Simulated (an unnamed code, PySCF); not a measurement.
HCl$_{5}$Si$_{2}$, charge +1, doublet, at a GFN2-xTB geometry (a state made from the parent by changing its charge; the spin is typed, not shown lowest). Base run: HF/def2-SVP (PySCF).

Here is a job for PySCF.
```python
from pyscf import gto, scf

mol = gto.M(
    atom='''
Cl    1.791773   -1.984946    0.642784
Si    1.589230   -0.264871   -0.295013
Cl    2.335305    1.329881    0.587760
Si   -1.117582    0.179039   -0.238074
Cl   -1.511829    0.235555    1.702890
Cl   -1.282853    1.908107   -1.189136
Cl   -1.823823   -1.399356   -1.203121
H     1.751197   -0.315452   -1.736804
''',
    basis='def2-svp',
    charge=1,
    spin=1,
    verbose=3,
)

mf = scf.UHF(mol)
mf.kernel()
```

The same geometry, method and basis name were run in the unnamed code and PySCF, at each program's defaults and at the settings that a row names. The base is PySCF at its defaults. Differences at the defaults can come from grids, fitting, cores and function types together.

```
code and settings                                             ΔE vs base (mEh)  basis functions       E (Eh)  SCF cycles
------------------------------------------------------------  ----------------  ---------------  -----------  ----------
PySCF, defaults (exact integrals, spherical functions)                   0.000              131  -2874.95189          12
unnamed code, defaults (factorised integrals, spherical functions)             0.017              131  -2874.95188           -
PySCF, density fitting with def2-universal-jkfit                         0.199              131  -2874.95170          12
unnamed code, high accuracy                                                    0.000              131  -2874.95189           -
```

Open shells are given as the SCF converged; they aren't shown to be the lowest states, and a large step between rows can be another state.
